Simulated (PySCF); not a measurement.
Gas-phase reaction: SiOCl2 ⇌ SiCl2 + O

Computed with PySCF and rigid-rotor harmonic-oscillator thermochemistry at 1 bar. † marks an energy on the PBE0/def2-TZVP geometry and frequencies; other levels use their own. CCSD(T) freezes the core. 6-31G* has spherical d functions here. Open shells (unrestricted): O (multiplicity 3, electronic degeneracy 9); the rest are closed-shell singlets. Spin-orbit splitting is ignored; it lowers the true energy and changes the entropy of O. SiOCl2: computed as isolated molecules; such fragments, hydroxides, amides, oligomers or adducts are transient or little studied in the gas. CCSD(T) isn't extrapolated to the basis-set limit; its ΔH°(298 K) is 461.6 kJ in def2-SVP and 517.8 kJ in def2-TZVPP. The harmonic model lacks anharmonicity and excited electronic states, which grow with temperature; levels with a mode under 35 cm⁻¹ are left out.

ΔH° and ΔS° at 298 K: BLYP/def2-TZVP† 532 kJ, 142 J/K; CCSD(T)/def2-SVP† 462 kJ, 142 J/K; CCSD(T)/def2-TZVPP† 518 kJ, 142 J/K; HF/6-31G* 259 kJ, 144 J/K.

### Question
With the heat capacities included, give log10 K (1 bar) at 500, 800, 1400, 1600, 1800 K from BLYP/def2-TZVP†, CCSD(T)/def2-SVP†, CCSD(T)/def2-TZVPP†, HF/6-31G*.

### Answer
```tsv
T (K)	BLYP/def2-TZVP†	CCSD(T)/def2-SVP†	CCSD(T)/def2-TZVPP†	HF/6-31G*
500	-48.2	-40.8	-46.6	-19.5
800	-27.3	-22.6	-26.3	-9.3
1400	-12.3	-9.7	-11.8	-2.0
1600	-9.9	-7.6	-9.4	-0.8
1800	-7.9	-5.9	-7.5	0.1
```
